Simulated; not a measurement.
# Offsets and T(E) for GaAs/GaP

Is the second crystal in GaAs/GaP a barrier for electrons, for holes, or both? The lead is GaAs zinc blende(111) and the layer set into it GaP zinc blende(111), on a common net of side 4.066 Å (+0.0 % and +4.4 % against typed lattice constants near PBE's). Layer spacings come from each crystal relaxed along the normal on that net, and the joins take bond lengths estimated from both crystals. The first steps treat the bulk crystals alone.

Method: PBE DFT, plane waves, PAW files, in the first sound run; inputs show where later runs differ.

## (1) The structure

Symmetry: F-43m, No. 216, cubic system. The conventional cell has a = 5.750 Å, b = 5.750 Å, c = 5.750 Å, α = 90.00°, β = 90.00°, γ = 90.00°. Nearest to Ga lie 4 As at 2.49 Å. Nearest to As lie 4 Ga at 2.49 Å. Farther neighbours are not listed.

## (2) Relaxing along the normal, strain 0, crystal GaAs zinc blende(111)

The crystal is held to the common net and relaxed along the normal.

File input.yaml:

```yaml
crystal:
  lattice:
    - [4.066, 0.0, 0.0]
    - [-2.033, 3.5212592918, 0.0]
    - [0.0, 0.0, 9.9590589381]
  atoms:
    - { symbol: Ga, position: [0.0, 0.0, 0.0] }
    - { symbol: As, position: [0.0, 0.0, 0.25] }
    - { symbol: Ga, position: [0.3333333333, 0.6666666667, 0.3333333333] }
    - { symbol: As, position: [0.3333333333, 0.6666666667, 0.5833333333] }
    - { symbol: Ga, position: [0.6666666667, 0.3333333333, 0.6666666667] }
    - { symbol: As, position: [0.6666666667, 0.3333333333, 0.9166666667] }
kpoints:
  mp_grid: { grid: [6, 6, 4] }
scf:
  occupations: { method: fixed }
  max_iter: 120
hamiltonian:
  xc: pbe
output: {}
relax:
  f_tol: 0.01
  max_steps: 40
  cell: { fix: [a, b, angles] }
```

Launch:

```bash
$ dft run input.yaml --threads 4 --pin off --max-ram 10240MiB --backend cpu --events-out ev --progress --plain --runs-dir out
```

Numbers of over 12 decimals in the logs are rounded to 6 here.

Output:

```text
Engine: dft, aarch64-unknown-linux-gnu
Pseudopotentials: kind: paw
Pseudopotential: Ga, paw, valence charge 13, recommended cutoff 420 eV (normal), Ga.paw
Pseudopotential: As, paw, valence charge 15, recommended cutoff 420 eV (normal), As.paw
Functional definition: PBE
  parameter kappa = 0.804
  parameter beta = 0.066725
  exchange = pbe_x(kappa = kappa, mu = beta*pi^2/3)
  correlation = pbe_c(beta = beta)
Crystal: 6 atoms, lattice volume = 142.588 Å³
Basis set: ecut = 420 eV, 2793 PW (Γ), exchange–correlation on 60×60×144 points (8 copies of the dense FFT grid, shifted against one another)
Bands: 51, of which v1, the nominal top of the filled ones, is band 42 counted from 1 (41 counted from 0)
Symmetry: 18 space group operations
Space group: R3m (ITA 160), of the structure as read, at distance tolerance 5.2e-5 Å
k-points: 24 of 144 (time reversal used)
Non-local potential: Ga, projectors of the file, l = 0: 2, l = 1: 2, l = 2: 3, l = 3: 1
Non-local potential: As, projectors of the file, l = 0: 2, l = 1: 2, l = 2: 3, l = 3: 1
PAW form: soft (Blöchl's): semilocal exchange-correlation on the pseudo side does not see the compensation charge
PAW one-centre angular grid: Ga, 590 points (default); XC on 64 Gauss nodes
PAW one-centre angular grid: As, 590 points (default); XC on 64 Gauss nodes
Initial density: superposition of atomic densities (neutral atoms: chi_scale 0, normalization atom), corrected by the library's trained network
Initial wavefunctions: pseudopotential atomic-orbital guess
Functional: x = pbe(κ = 0.804, μ = 0.219515), c = pbe(β = 0.066725)
SCF iter   1: F=—  HF=-25919.549155 eV  |F-HF|=—  |Δ(HF+E_count)|=         —  Δρ=1.73e-3  dr2=7.34e-3  ethr=1.77e-3  ⟨swp⟩=4.9  Hψ=3727  notcnv=0  defer=151
preconditioner: auto → Resta (q_TF=auto, 2.498 Å⁻¹)  ε∞=3.5  [insulator: Δε(μ)=0.133 eV  Ē_g=14.474 eV  n_scr=36 (ndim 8)  ℏωp=22.9 eV  f_vac=0.104  ε∞_Penn≈3.5]
SCF iter   2: F=—  HF=-25919.545122 eV  |F-HF|=—  |Δ(HF+E_count)|=   4.03e-3  Δρ=9.69e-4  dr2=1.99e-3  ethr=8.74e-6  ⟨swp⟩=2.0  Hψ=2119  notcnv=0  defer=161
SCF iter   3: F=—  HF=-25919.544910 eV  |F-HF|=—  |Δ(HF+E_count)|=   2.11e-4  Δρ=4.64e-4  dr2=4.80e-4  ethr=2.37e-6  ⟨swp⟩=2.0  Hψ=1843  notcnv=0  defer=137
automatic band count: iteration 3 solves 50 bands in place of 51: the levels show a gap, and the empty bands left out lie too high to hold charge; the band table lists the bands solved (type scf.n_extra_bands for more)
SCF iter   4: F=—  HF=-25919.544909 eV  |F-HF|=—  |Δ(HF+E_count)|=   1.18e-6  Δρ=1.87e-4  dr2=7.03e-5  ethr=5.71e-7  ⟨swp⟩=2.0  Hψ=1816  notcnv=0  defer=132
SCF iter   5: F=—  HF=-25919.544963 eV  |F-HF|=—  |Δ(HF+E_count)|=   5.35e-5  Δρ=5.70e-5  dr2=5.22e-6  ethr=8.37e-8  ⟨swp⟩=2.0  Hψ=1788  notcnv=0  defer=60
SCF iter   6: F=—  HF=-25919.544969 eV  |F-HF|=—  |Δ(HF+E_count)|=   5.74e-6  Δρ=1.42e-5  dr2=2.19e-7  ethr=6.22e-9  ⟨swp⟩=2.8  Hψ=2100  notcnv=0  defer=63
SCF iter   7: F=-25919.544969 eV  HF=-25919.544969 eV  |F-HF|=2.40e-8  |Δ(HF+E_count)|=   3.02e-7  Δρ=4.74e-6  dr2=2.81e-8  ethr=1.19e-10  ⟨swp⟩=4.0  Hψ=4320  notcnv=0
SCF 1 converged in 7 iterations: F = -25919.544969 eV  dr2 = 2.81e-8
  greatest PAW one-centre occupation: 0.999 electrons in one spin orbital (limit 2), on the As atom at site 5 (counted from 0), in its partial waves of l = 2
relax step   1: F+E_penalty+E_count = -25919.54496884 eV  Δ(F+E_penalty+E_count) = +0.000e0 eV  max|allowed force component| = 6.231e-3 eV/Å  Δτ_max = 0.0000 Å  P = -0.166 GPa  Ω = 142.588 Å³  fix = [a, b, alpha, beta, gamma]  reactions: a -0.115, b -0.115 GPa  (7 SCF iters, dr2 threshold 1.00e-7 eV, accepted)
Crystal: 6 atoms, lattice volume = 142.224 Å³
Initial density: handed on by an earlier stage of this run
Initial wavefunctions: those handed on with the density
iter 1 solved again at ethr=5.37e-8 eV; its pass at ethr=3.10e-3 eV (dr2=4.51e-5 eV) is discarded
SCF iter   1: F=—  HF=-25919.545331 eV  |F-HF|=—  |Δ(HF+E_count)|=         —  Δρ=2.45e-4  dr2=5.54e-5  ethr=5.37e-8  ⟨swp⟩=2.2  Hψ=4483  notcnv=0  defer=88
automatic band count: iteration 1 solves 48 bands in place of 51: the levels show a gap, and the empty bands left out lie too high to hold charge; the band table lists the bands solved (type scf.n_extra_bands for more)
preconditioner: auto → Resta (q_TF=auto, 2.499 Å⁻¹)  ε∞=3.8  [insulator: Δε(μ)=0.146 eV  Ē_g=13.647 eV  n_scr=36 (ndim 8)  ℏωp=22.9 eV  f_vac=0.093  ε∞_Penn≈3.8]
SCF iter   2: F=—  HF=-25919.545322 eV  |F-HF|=—  |Δ(HF+E_count)|=   9.29e-6  Δρ=1.33e-4  dr2=1.93e-5  ethr=5.37e-8  ⟨swp⟩=1.3  Hψ=1131  notcnv=0  defer=88
SCF iter   3: F=—  HF=-25919.545318 eV  |F-HF|=—  |Δ(HF+E_count)|=   3.44e-6  Δρ=1.66e-5  dr2=6.18e-7  ethr=2.30e-8  ⟨swp⟩=2.0  Hψ=1402  notcnv=0  defer=88
SCF iter   4: F=-25919.545318 eV  HF=-25919.545318 eV  |F-HF|=7.40e-8  |Δ(HF+E_count)|=   3.66e-8  Δρ=9.99e-6  dr2=1.45e-7  ethr=2.17e-10  ⟨swp⟩=4.0  Hψ=4271  notcnv=0
SCF 2 converged in 4 iterations: F = -25919.545318 eV  dr2 = 1.45e-7
relax step   2: F+E_penalty+E_count = -25919.54531822 eV  Δ(F+E_penalty+E_count) = -3.494e-4 eV  max|allowed force component| = 8.083e-3 eV/Å  Δτ_max = 0.0019 Å  P = -0.010 GPa  Ω = 142.224 Å³  energy of the carried Pulay correction = +7.311e-5 eV  fix = [a, b, alpha, beta, gamma]  reactions: a -0.024, b -0.024 GPa  (4 SCF iters, dr2 threshold 1.82e-7 eV, accepted)
Initial wavefunctions: pseudopotential atomic-orbital guess (no wavefunctions were taken with the density)
iter 1 solved again at ethr=1.99e-7 eV; its pass at ethr=3.10e-3 eV (dr2=1.68e-4 eV) is discarded
SCF iter   1: F=—  HF=-25919.545238 eV  |F-HF|=—  |Δ(HF+E_count)|=         —  Δρ=1.18e-5  dr2=1.65e-7  ethr=1.99e-7  ⟨swp⟩=2.0  Hψ=6193  notcnv=0  defer=163
preconditioner: auto → Resta (q_TF=auto, 2.499 Å⁻¹)  ε∞=3.5  [insulator: Δε(μ)=0.144 eV  Ē_g=14.475 eV  n_scr=36 (ndim 8)  ℏωp=22.9 eV  f_vac=0.094  ε∞_Penn≈3.5]
SCF iter   2: F=—  HF=-25919.545238 eV  |F-HF|=—  |Δ(HF+E_count)|=   3.12e-7  Δρ=6.15e-6  dr2=7.21e-8  ethr=1.96e-10  ⟨swp⟩=2.5  Hψ=2124  notcnv=0  defer=118
SCF iter   3: F=—  HF=-25919.545238 eV  |F-HF|=—  |Δ(HF+E_count)|=   7.76e-8  Δρ=3.98e-6  dr2=1.87e-8  ethr=8.58e-11  ⟨swp⟩=2.0  Hψ=1788  notcnv=0  defer=118
SCF iter   4: F=—  HF=-25919.545238 eV  |F-HF|=—  |Δ(HF+E_count)|=   8.43e-9  Δρ=8.80e-7  dr2=1.37e-9  ethr=2.22e-11  ⟨swp⟩=2.0  Hψ=1788  notcnv=0  defer=118
SCF iter   5: F=—  HF=-25919.545238 eV  |F-HF|=—  |Δ(HF+E_count)|=   2.55e-9  Δρ=3.44e-7  dr2=1.08e-10  ethr=1.63e-12  ⟨swp⟩=2.0  Hψ=2148  notcnv=0  defer=118
SCF iter   6: F=-25919.545238 eV  HF=-25919.545238 eV  |F-HF|=7.28e-12  |Δ(HF+E_count)|=  2.73e-10  Δρ=1.03e-7  dr2=1.03e-11  ethr=1.00e-12  ⟨swp⟩=4.0  Hψ=4332  notcnv=0
SCF 3 converged in 6 iterations: F = -25919.545238 eV  dr2 = 1.03e-11
relax step   3: F+E_penalty+E_count = -25919.54523816 eV  Δ(F+E_penalty+E_count) = +8.007e-5 eV  max|allowed force component| = 8.067e-3 eV/Å  Δτ_max = 0.0000 Å  P = -0.010 GPa  Ω = 142.224 Å³  fix = [a, b, alpha, beta, gamma]  reactions: a -0.024, b -0.024 GPa  stress off target by 1.78e-2 GPa on what of the cell is left free  SCF on the basis re-selected at this cell (its energy is not comparable with the rows above)  (6 SCF iters)
basis re-selected at this cell: Δ(F+E_penalty+E_count) = +8.007e-5 eV, ΔP = -0.000 GPa vs the last step (what re-selecting the basis moved, of the pressure what is left beyond the Pulay correction that the steps carried, after the strain that the cell walked since its last selection, with what the two solves' SCF thresholds leave and, on support functions, any second-order correction that the steps lacked; it is no m [...]
SCF converged after 6 iterations
Free energy (F): -25919.545238 eV
Harris-Foulkes:  -25919.545238 eV  (|F-HF|=7.28e-12)
Internal energy: -25919.545238 eV  (E = F + TS)
E sigma→0 (E₀):  -25919.545238 eV
Fermi energy:    7.563297 eV
--- Per-component energies (eV) ---
  E_band       = -981.859360
  E_kinetic    = 654.649403
  E_local      = -11956.110027  (includes V_loc(G=0)·N_el)
  E_nonlocal   = -737.153138
  E_hartree    = 6003.298295
  E_xc         = -443.451988
  E_vxc        = -409.839303  (∫ρ·V_xc dr)
  E_paw        = -11473.499518  (= ΣΔE_a)
  E_vpaw       = -540.002335  (= ΣTr[D̂ρ^β])
  E_aug_tail   = -0.000325  (compensation charges beyond the density's cutoff)
  E_ewald      = -7967.277939
  E_smearing   = -0.000000  (= −TS)
  E_closure    = 0.000000  (closes the sum)
  Σ components = -25919.545238   (vs F -25919.545238, Δ=0.00e0)
--- Forces (eV/Å), atoms counted from 1 ---
  atom   1  Ga     0.00000000    -0.00000000     0.00806700
  atom   2  As    -0.00000000     0.00000000    -0.00806669
  atom   3  Ga    -0.00000000    -0.00000000     0.00806700
  atom   4  As    -0.00000000     0.00000000    -0.00806669
  atom   5  Ga    -0.00000000    -0.00000000     0.00806700
  atom   6  As     0.00000000     0.00000000    -0.00806669
  max |Σ_I F_I| component: 9.51e-7 eV/Å
--- Stress (GPa, compression-positive) ---
       -0.024325       0.000000       0.000000
        0.000000      -0.024325      -0.000000
        0.000000      -0.000000       0.017840
  P = ⅓ Tr σ = -0.0103 GPa (-0.103 kbar)
--- Relaxed structure (2 steps of the walk, 2 accepted, 1 SCFs on fresh bases) ---
  F+E_penalty+E_count = -25919.54523816 eV   max|allowed force component| = 8.067e-3 eV/Å   (the final SCF, on the basis selected at the relaxed cell)
  cell:  # Å, volume = 142.2238 Å³
    - [4.066000, 0, 0]
    - [-2.033000, 3.521259, 0]
    - [0, 0, 9.933608]
  atoms:
    - { symbol: Ga, position: [0, 0, -0.000192564] }
    - { symbol: As, position: [0, 0, 0.250193] }
    - { symbol: Ga, position: [0.333333, 0.666667, 0.333141] }
    - { symbol: As, position: [0.333333, 0.666667, 0.583526] }
    - { symbol: Ga, position: [0.666667, 0.333333, 0.666474] }
    - { symbol: As, position: [0.666667, 0.333333, 0.916859] }
```

Run time: 7.3 s. Hardware: 4 threads of Arm Neoverse V2, shared host; peak memory 0.51 GiB.

The steps of the relaxation:

```tsv
step	energy less that of the first step (eV)	largest force component (eV/Å)	pressure (GPa)	volume (Å³)
1	0.0000	0.0062	-0.17	142.59
2	-0.0003	0.0081	-0.01	142.22
3*	-0.0003	0.0081	-0.01	142.22
```

Relaxation steps marked * repeat the geometry before them on a plane-wave basis chosen anew for their cell, so energy and pressure can jump there.

Forces are held to the 18 operations that the run works with; a distortion that breaks them can't arise in this run.

```tsv
cell as run	before	after	change
a (Å)	4.066	4.066	+0.0 %
b (Å)	4.066	4.066	+0.0 %
c (Å)	9.959	9.934	-0.3 %
volume (Å³/atom)	23.76	23.70	-0.3 %
```

The relaxed structure:

```xyz
6
Lattice="4.0660 0.0000 0.0000 -2.0330 3.5213 0.0000 0.0000 0.0000 9.9336" Properties=species:S:1:pos:R:3 pbc="T T T"
Ga    0.0000    0.0000   -0.0019
As    0.0000    0.0000    2.4853
Ga    0.0000    2.3475    3.3093
As    0.0000    2.3475    5.7965
Ga    2.0330    1.1738    6.6205
As    2.0330    1.1738    9.1077
```

This step gave:

```
free energy  : -25919.5452 eV
Fermi energy : 7.563 eV
pressure     : -0.01027 GPa
```

## (3) The bulk crystal and its band edges, strain 0, crystal GaAs zinc blende(111)

The band edges of this cell are searched, off the mesh as well.

File input.yaml:

```yaml
crystal:
  lattice:
    - [4.066, 0.0, 0.0]
    - [-2.033, 3.5212592918, 0.0]
    - [0.0, 0.0, 9.9336076777]
  atoms:
    - { symbol: Ga, position: [0.0, 0.0, -0.0001925643] }
    - { symbol: As, position: [0.0, 0.0, 0.2501925643] }
    - { symbol: Ga, position: [0.3333333333, 0.6666666667, 0.333140769] }
    - { symbol: As, position: [0.3333333333, 0.6666666667, 0.5835258976] }
    - { symbol: Ga, position: [0.6666666667, 0.3333333333, 0.6664741024] }
    - { symbol: As, position: [0.6666666667, 0.3333333333, 0.916859231] }
kpoints:
  mp_grid: { grid: [8, 8, 4] }
  band_path: { path: [VBM, CBM], npoints: 24 }
scf:
  occupations: { method: fixed }
  max_iter: 120
hamiltonian:
  xc: pbe
output:
  eigenvalues: true
checkpoint:
  write: GaAs.run
  compress: false
  write_wavefunctions: false
```

Output:

```text
[...]
Crystal: 6 atoms, lattice volume = 142.224 Å³
Basis set: ecut = 420 eV, 2793 PW (Γ)
Bands: 51, of which v1, the nominal top of the filled ones, is band 42 counted from 1 (41 counted from 0)
Symmetry: 18 space group operations
[...]
k-points: 35 of 256 (time reversal used)
[...]
SCF iter   1: F=—  HF=-25919.579046 eV  |F-HF|=—  |Δ(HF+E_count)|=         —  Δρ=1.85e-3  dr2=8.74e-3  ethr=1.77e-3  ⟨swp⟩=4.9  Hψ=5427  notcnv=0  defer=221
[...]
SCF iter   7: F=-25919.574539 eV  HF=-25919.574539 eV  |F-HF|=6.94e-8  |Δ(HF+E_count)|=   5.89e-7  Δρ=3.62e-6  dr2=1.46e-8  ethr=1.19e-10  ⟨swp⟩=9.0  Hψ=7216  notcnv=0
SCF 1 converged in 7 iterations: F = -25919.574539 eV  dr2 = 1.46e-8
[...]
NSCF: frozen V_eff on 34 k-points
[...]
SCF converged after 7 iterations
Free energy (F): -25919.574539 eV
[...]
Internal energy: -25919.574539 eV  (E = F + TS)
E sigma→0 (E₀):  -25919.574539 eV
Fermi energy:    7.560642 eV
[...]
--- Band table (eV; the first three rows and the last of 35) ---
  k-point 0: bands = [... 38 lower, 6.6664, 7.5356, 7.5356, 7.5606, 7.7052, 8.5994, 8.5994, 11.2623, ... 5 higher]
  k-point 1: bands = [... 38 lower, 6.9013, 6.9013, 7.4305, 7.4305, 8.4436, 8.6502, 8.8193, 11.4088, ... 5 higher]
  k-point 2: bands = [... 38 lower, 7.1813, 7.1813, 7.1813, 7.1813, 8.3891, 8.9665, 8.9665, 11.7793, ... 5 higher]
  k-point 34: bands = [... 38 lower, 4.5009, 5.0341, 5.0341, 5.7437, 10.4388, 11.0858, 11.0858, 11.7430, ... 5 higher]
```

Run time: 17 s. Hardware: 4 threads; peak memory 0.52 GiB; 66 s of CPU time.

Reading the cycles: dr2 is the Hartree energy of the density residual (eV), the measure of convergence; HF is the Harris–Foulkes estimate of the energy, which meets the free energy F at convergence.

Numbers from this step:

| Quantity | Value |
| --- | --- |
| free energy | -25919.5745 eV |
| Fermi energy | 7.561 eV |
| gap on the k-mesh | 0.1445 eV |
| gap on path | 0.1445 eV, by band count; negative where bands overlap |
| edge places on path | 0, 0.002323 1/A along the path |

Electronic bands along the path, in eV, zero at the Fermi level (highest filled level under fixed occupations); v1 is the highest filled band, c1 the lowest empty one:

```tsv
point	v4	v3	v2	v1	c1	c2	c3	c4
VBM	-0.89	-0.03	-0.03	0.00	0.15	1.04	1.04	3.70
halfway	-0.89	-0.03	-0.03	0.00	0.14	1.04	1.04	3.70
CBM	-0.89	-0.03	-0.03	0.00	0.14	1.04	1.04	3.70
```

The searched edges give 0.145 eV, as on the mesh.

[end of part 1 of 4]

[Logs are printed without paths, hosts, clocks, repeated set-up lines and the standing remarks that a program may print on its own settings, such as how far it seeks lower states.]

[Hosts, paths, dates, database ids (printed as entryN), source tags and the programs' standing remarks are cut or masked in the printed files.]
